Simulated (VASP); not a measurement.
# ZnH: structure and properties in VASP, part 2 of 6

Aim: relax ZnH, then compute properties on the relaxed cell. The cell is generated by rule, not measured, and may not be a known phase.

VASP 6.6.1; vdW-DF; plane waves and PAW (Zn, H); invented cell.

So far. Step 2 (Rough relaxation of the start cell): It ends with a largest force of 0.036 eV/Å and a pressure of -0.13 GPa.

## 3. Relaxing cell and atoms (vdW-DF)

Properties are meant for the cell that this level of theory prefers, so cell and atoms are relaxed first (ISIF = 3) until forces and stress are small; EDIFFG sets the threshold.

Input file INCAR:

```
SYSTEM = ZnH
PREC = Accurate
ENCUT = 400
EDIFF = 1E-06
NELM = 100
ISMEAR = 0
SIGMA = 0.05
LREAL = .FALSE.
ALGO = Normal
GGA = RE
AGGAC = 0
LUSE_VDW = .TRUE.
LASPH = .TRUE.
NBANDS = 19
LORBIT = 11
LWAVE = .FALSE.
LCHARG = .FALSE.
KPAR = 2
IBRION = 2
NSW = 60
ISIF = 3
EDIFFG = -0.01
```

Input file POSCAR:

```
ZnH
1.0
    4.5409743530     -0.0000000012      0.0000000000
   -2.2704871835      3.9325991427      0.0000000000
    0.0000000000      0.0000000000      4.9744953917
Zn H
2 2
Direct
    0.0000000000      0.0000000000      0.2406151710
    0.3333333300      0.6666666700      0.4157085589
    0.3333333300      0.6666666700      0.7252586789
    0.3333333300      0.6666666700      0.1005084212
```

Input file KPOINTS:

```
Automatic mesh
0
Gamma
5 5 4
0 0 0
```

PAW data sets: Zn and H (PBE family, release 64).

Launch:

```bash
> mpirun -np 2 vasp_std
```

Output:

```text
[banner, memory and clock lines left out]
running    2 mpi-ranks, on    1 nodes
[...]
[... a notice as in an earlier step ...]

 [... a notice as in an earlier step ...]

 LDA part: xc-table for (Slater+PW92), standard interpolation
 POSCAR, INCAR and KPOINTS ok, starting setup
[...]
entering main loop
       N       E                     dE             d eps       ncg     rms          rms(c)
DAV:   1     0.115310979848E+03    0.11531E+03   -0.11013E+04   646   0.129E+03
DAV:   2     0.567730916000E+01   -0.10963E+03   -0.10748E+03   649   0.263E+02
DAV:   3    -0.129840250430E+01   -0.69757E+01   -0.69581E+01   748   0.763E+01
DAV:   4    -0.136163462788E+01   -0.63232E-01   -0.63213E-01   685   0.767E+00
[...]
DAV:  12    -0.188533139296E+00   -0.26490E-04   -0.74147E-05   664   0.127E-01    0.661E-03
DAV:  13    -0.188537080252E+00   -0.39410E-05   -0.14692E-05   703   0.350E-02    0.382E-03
DAV:  14    -0.188537286119E+00   -0.20587E-06   -0.34197E-06   539   0.208E-02
   1 F= -.18853729E+00 E0= -.18769100E+00  d E =-.188537E+00
[... from here on, the cycles between the ionic steps are left out ...]
   2 F= -.19436892E+00 E0= -.19352263E+00  d E =-.583163E-02
   6 F= -.21215830E+00 E0= -.21109126E+00  d E =-.119354E-01
  11 F= -.22926518E+00 E0= -.22926518E+00  d E =-.168716E-01
  16 F= -.24212277E+00 E0= -.24212277E+00  d E =-.128576E-01
  21 F= -.25186592E+00 E0= -.25186592E+00  d E =-.601966E-02
  26 F= -.25211936E+00 E0= -.25211936E+00  d E =-.241575E-03
  31 F= -.25378054E+00 E0= -.25378054E+00  d E =-.604294E-03
  36 F= -.25491411E+00 E0= -.25491411E+00  d E =-.178710E-03
  41 F= -.25563689E+00 E0= -.25563689E+00  d E =-.235121E-03
  46 F= -.25607570E+00 E0= -.25607570E+00  d E =-.884599E-04
  51 F= -.25679207E+00 E0= -.25679207E+00  d E =-.405242E-03
  56 F= -.25906453E+00 E0= -.25906453E+00  d E =-.744298E-03
  59 F= -.25908853E+00 E0= -.25908853E+00  d E =-.240294E-04
  60 F= -.25910111E+00 E0= -.25910111E+00  d E =-.366101E-04
[...]
```

It took 27 min on 2 MPI ranks of AMD EPYC 7R43, shared host; peak memory 0.67 GiB.

OUTCAR, selected parts (step 3):

```text
 k-point     1 :       0.0000    0.0000    0.0000
  band No.  band energies     occupation
    ...
      9      -8.7909      2.00000
     10      -8.7909      2.00000
     11      -7.8406      2.00000
     12      -4.6345      2.00000
     13      -2.6967      2.00000
     14       0.2803      0.00000
     15       0.5633      0.00000
     16       0.5634      0.00000
     17       3.0858      0.00000
     18       3.1429      0.00000
    ...

Total vdW correction in eV:      6.2334069

  Total       -0.0042582     -0.0042582      0.0259049      0.0000000      0.0000000      0.0000000
  in kB       -0.0571724     -0.0571724      0.3478112      0.0000000      0.0000000      0.0000000
  external PRESSURE =       0.0778221 kB  Pullay stress =       0.0000000 kB

 POSITION                                       TOTAL-FORCE (eV/Angst)
 -----------------------------------------------------------------------------------
     -0.00000      0.00000      1.53198         0.000000     -0.000000     -0.000040
     -0.00000      2.90981      2.17356         0.000000     -0.000000     -0.019422
     -0.00000      2.90981      3.71161        -0.000000      0.000000      0.019991
     -0.00000      2.90981      0.62260         0.000000     -0.000000     -0.000529
 -----------------------------------------------------------------------------------
    total drift:                                0.000011     -0.000006      0.001497

  FREE ENERGIE OF THE ION-ELECTRON SYSTEM (eV)
  ---------------------------------------------------
  free  energy   TOTEN  =        -0.2591011090 eV

  energy  without entropy=       -0.2591011089  energy(sigma->0) =       -0.25910111

Total vdW correction in eV:      6.2333403

[... 3 parts as in an earlier step ...]

[... 16 further parts left out ...]
[key lines of the parts left out:]
E-fermi :  -2.1997
```

CONTCAR:

```
ZnH
   1.00000000000000
     5.0399329183345500   -0.0000000024628611   -0.0000000000000000
    -2.5199664679159093    4.3647099343912652    0.0000000000000000
    -0.0000000000000000    0.0000000000000000    5.4246041794112267
  Zn              H
     2     2
Direct
     0.0000000000000000    0.0000000000000000    0.2824139397361554
     0.3333333300000021    0.6666666699999979    0.4006857220694209
     0.3333333300000021    0.6666666699999979    0.6842185481826132
     0.3333333300000021    0.6666666699999979    0.1147726200118073
```

The relaxation used up its NSW steps before forces and stress met EDIFFG.

## 4. Second relaxation

The basis stayed that of the start cell while the cell moved. A rerun from the cell reached resets it; the error of the finite cutoff stays.

INCAR is that of step 3.

Input file POSCAR:

```
ZnH
1.0
    5.0399329183     -0.0000000025      0.0000000000
   -2.5199664679      4.3647099344      0.0000000000
    0.0000000000      0.0000000000      5.4246041794
Zn H
2 2
Direct
    0.0000000000      0.0000000000      0.2824139397
    0.3333333300      0.6666666700      0.4006857221
    0.3333333300      0.6666666700      0.6842185482
    0.3333333300      0.6666666700      0.1147726200
```

KPOINTS is that of step 3.

Launch:

```bash
> mpirun -np 2 vasp_std
```

Output:

```text
[... set-up lines as in an earlier step ...]
 entering main loop
       N       E                     dE             d eps       ncg     rms          rms(c)
DAV:   1     0.111942457854E+03    0.11194E+03   -0.10557E+04   646   0.115E+03
DAV:   2     0.552907280875E+01   -0.10641E+03   -0.10431E+03   664   0.252E+02
DAV:   3    -0.155357473199E+01   -0.70826E+01   -0.70671E+01   742   0.746E+01
DAV:   4    -0.162019120231E+01   -0.66616E-01   -0.66601E-01   697   0.758E+00
DAV:   5    -0.162052047832E+01   -0.32928E-03   -0.32927E-03   717   0.416E-01    0.648E+00
DAV:   6    -0.570915515520E+00    0.10496E+01   -0.12352E+00   900   0.194E+01    0.312E+00
DAV:   7    -0.327097651307E+00    0.24382E+00   -0.12418E+00   699   0.821E+00    0.656E-01
DAV:   8    -0.340711125828E+00   -0.13613E-01   -0.13525E-01   661   0.294E+00    0.466E-01
DAV:   9    -0.342789923970E+00   -0.20788E-02   -0.46771E-03   685   0.549E-01    0.117E-01
DAV:  10    -0.342766173180E+00    0.23751E-04   -0.18237E-03   685   0.615E-01    0.294E-02
DAV:  11    -0.342788648103E+00   -0.22475E-04   -0.32859E-04   685   0.190E-01    0.170E-02
DAV:  12    -0.342791221937E+00   -0.25738E-05   -0.55532E-05   682   0.716E-02    0.420E-03
DAV:  13    -0.342790841001E+00    0.38094E-06   -0.52021E-06   620   0.170E-02
   1 F= -.34279084E+00 E0= -.34279084E+00  d E =-.342791E+00
 curvature:   0.00 expect dE= 0.000E+00 dE for cont linesearch  0.000E+00
 trial: gam= 0.00000 g(F)=  0.499E-04 g(S)=  0.119E-03 ort = 0.000E+00 (trialstep = 0.100E+01)
 search vector abs. value=  0.169E-03
 bond charge predicted
       N       E                     dE             d eps       ncg     rms          rms(c)
DAV:   1    -0.344236484863E+00   -0.14453E-02   -0.27059E-02   712   0.211E+00    0.272E-01
DAV:   2    -0.343073543639E+00    0.11629E-02   -0.64821E-03   700   0.131E+00    0.873E-02
DAV:   3    -0.342958533760E+00    0.11501E-03   -0.15409E-04   646   0.201E-01    0.477E-02
DAV:   4    -0.342907874459E+00    0.50659E-04   -0.45359E-05   738   0.867E-02    0.809E-03
DAV:   5    -0.342907108215E+00    0.76624E-06   -0.46208E-06   661   0.310E-02
   2 F= -.34290711E+00 E0= -.34290711E+00  d E =-.116267E-03
[... from here on, the cycles between the ionic steps are left out ...]
   3 F= -.34291945E+00 E0= -.34291945E+00  d E =-.128605E-03
   4 F= -.34293865E+00 E0= -.34293865E+00  d E =-.147808E-03
   5 F= -.34303251E+00 E0= -.34303251E+00  d E =-.938628E-04
   6 F= -.34324449E+00 E0= -.34324449E+00  d E =-.305837E-03
   7 F= -.34334712E+00 E0= -.34334712E+00  d E =-.408475E-03
   8 F= -.34335514E+00 E0= -.34335514E+00  d E =-.416489E-03
   9 F= -.34343152E+00 E0= -.34343152E+00  d E =-.763828E-04
  10 F= -.34342892E+00 E0= -.34342892E+00  d E =-.737823E-04
 curvature:  -0.44 expect dE=-0.526E-04 dE for cont linesearch -0.179E-04
 ZBRENT: accuracy reached
 trial: gam=-0.09902 g(F)=  0.559E-04 g(S)=  0.631E-04 ort = 0.207E-03 (trialstep = 0.411E+00)
 search vector abs. value=  0.884E-04
 bond charge predicted
       N       E                     dE             d eps       ncg     rms          rms(c)
DAV:   1    -0.343495371769E+00   -0.66350E-04   -0.20478E-03   810   0.447E-01    0.473E-02
DAV:   2    -0.343462392686E+00    0.32979E-04   -0.20207E-04   697   0.224E-01    0.186E-02
DAV:   3    -0.343456769754E+00    0.56229E-05   -0.67983E-06   690   0.347E-02    0.976E-03
DAV:   4    -0.343454131577E+00    0.26382E-05   -0.16065E-06   534   0.191E-02    0.163E-03
DAV:   5    -0.343454076000E+00    0.55577E-07   -0.58775E-07   332   0.857E-03
  11 F= -.34345408E+00 E0= -.34345408E+00  d E =-.251561E-04
 trial-energy change:   -0.000025  1 .order   -0.000028   -0.000041   -0.000015
 step:   0.6528(harm=  0.6528)  dis= 0.00060  next Energy=    -0.343461 (dE=-0.322E-04)
 reached required accuracy - stopping structural energy minimisation
```

It took 7 min on 2 MPI ranks; peak memory 0.87 GiB; 14 min of CPU time.

Parts of OUTCAR (step 4):

```text
  LATTYP: Found a hexagonal cell.
 ALAT       =     5.0399329183
 C/A-ratio  =     1.0763246788

The static configuration has the point symmetry C_3v.

 Found     17 irreducible k-points:

   dimension x,y,z NGX =    36 NGY =   36 NGZ =   36
   dimension x,y,z NGXF=    72 NGYF=   72 NGZF=   72

   ENCUT  =  400.0 eV  29.40 Ry    5.42 a.u.   8.22  8.22  8.85*2*pi/ulx,y,z

   NELECT =      26.0000    total number of electrons

 E-fermi :  -2.2797

 k-point     1 :       0.0000    0.0000    0.0000
  band No.  band energies     occupation
    ...
      9      -8.8362      2.00000
     10      -8.8362      2.00000
     11      -7.8339      2.00000
     12      -4.6640      2.00000
     13      -2.7862      2.00000
     14       0.2657      0.00000
     15       0.5071      0.00000
     16       0.5071      0.00000
     17       2.9983      0.00000
     18       3.0596      0.00000
    ...

 k-point     2 :       0.2000    0.0000    0.0000
  band No.  band energies     occupation
    ...
      9      -8.8387      2.00000
     10      -8.8358      2.00000
     11      -7.6286      2.00000
     12      -4.6150      2.00000
     13      -3.4810      2.00000
     14       0.0124      0.00000
     15       0.1262      0.00000
     16       0.7636      0.00000
     17       2.4255      0.00000
     18       3.3672      0.00000
    ...

Total vdW correction in eV:      6.2466450

  Total        0.0176302      0.0176302      0.0302427     -0.0000000     -0.0000000     -0.0000000
  in kB        0.2329837      0.2329837      0.3996587     -0.0000000     -0.0000000     -0.0000000
  external PRESSURE =       0.2885421 kB  Pullay stress =       0.0000000 kB

  energy-cutoff  :      400.00
  volume of cell :      121.24
      direct lattice vectors                 reciprocal lattice vectors
     5.075559045 -0.000000003 -0.000000000     0.197022632  0.113751070 -0.000000000
    -2.537779531  4.395563065  0.000000000     0.000000000  0.227502139 -0.000000000
    -0.000000000  0.000000000  5.434289745     0.000000000 -0.000000000  0.184016688

 POSITION                                       TOTAL-FORCE (eV/Angst)
 -----------------------------------------------------------------------------------
     -0.00000      0.00000      1.53774        -0.000000      0.000000      0.007981
     -0.00000      2.93038      2.17566         0.000000     -0.000000     -0.009238
     -0.00000      2.93038      3.71407        -0.000000      0.000000      0.000683
     -0.00000      2.93038      0.62665        -0.000000      0.000000      0.000574
 -----------------------------------------------------------------------------------
    total drift:                                0.000012     -0.000007     -0.003848

  FREE ENERGIE OF THE ION-ELECTRON SYSTEM (eV)
  ---------------------------------------------------
  free  energy   TOTEN  =        -0.3434540760 eV

  energy  without entropy=       -0.3434540760  energy(sigma->0) =       -0.34345408

Total vdW correction in eV:      6.2466179

 total charge
# of ion       s       p       d       tot
------------------------------------------
    1        0.846   0.041   9.738  10.625
    2        0.703   0.423   9.710  10.836
    3        0.540   0.010   0.000   0.550
    4        0.539   0.010   0.000   0.549
--------------------------------------------------
tot          2.628   0.484  19.448  22.560

[... 3 parts as in an earlier step ...]

[... 7 further parts left out ...]
```

The gap is read on the k-mesh alone, so it is an upper bound where the band edges lie off the mesh.

The steps of the relaxation:

```csv
step,energy less that of the first step (eV),largest force (eV/Å),pressure (GPa),volume (Å³)
1,0.0000,0.0265,0.07,119.33
2,-0.0001,0.0200,0.08,119.56
3,-0.0001,0.0825,-0.01,119.93
4,-0.0001,0.0434,0.03,119.72
5,-0.0002,0.0327,0.07,119.88
6,-0.0005,0.0069,0.06,120.37
7,-0.0006,0.0659,0.02,121.35
8,-0.0006,0.0369,0.04,120.93
9,-0.0006,0.0262,-0.01,121.21
10,-0.0006,0.0279,0.05,121.20
11,-0.0007,0.0092,0.03,121.24
```

```csv
"conventional cell, symmetrised",before,after,change
a (Å),5.040,5.076,+0.7 %
b (Å),5.040,5.076,+0.7 %
c (Å),5.425,5.434,+0.2 %
volume (Å³/atom),29.83,30.31,+1.6 %
```

The relaxed structure:

```
Zn H
1.0
     5.07556    0.00000    0.00000
    -2.53778    4.39556    0.00000
     0.00000    0.00000    5.43429
Zn H
2 2
Direct
  0.00000 0.00000 0.28297
  0.33333 0.66667 0.40036
  0.33333 0.66667 0.68345
  0.33333 0.66667 0.11531
```

A gap read on the k-mesh alone can miss the band edges.

This step gave:

```yaml
free_energy_toten: -0.3435 eV
fermi_energy: -2.280 eV
pressure: 0.02885 GPa
metallic: no
valence_top_at_k: 0, 0, 0.5
conduction_bottom_at_k: 0.4, 0.2, 0
least_direct_gap_at_k: 0.4, 0.2, 0
scf_cycles_over_all_ionic_steps: 70
gap_on_the_k_mesh: 0.9301 eV
least_direct_gap_on_the_k_mesh: 2.859 eV
```

It ends with a largest force of 0.009 eV/Å and a pressure of 0.03 GPa.

(Continued in part 3 of 6.)

[Lines on the potential files, build, host, timing and source positions are cut from VASP's logs without a mark.]

[Logs are printed without paths, hosts, clocks, repeated set-up lines and the standing remarks that a program may print on its own settings, such as how far it seeks lower states.]

[Hosts, paths, dates, database ids (printed as entryN), source tags and the programs' standing remarks are cut or masked in the printed files.]

[A measured line is paired with the nearest computed mode of its activity, which favours agreement.]

[In band tables of VASP the shares of atoms and orbitals are scaled to a sum of 1 inside the atoms' spheres.]
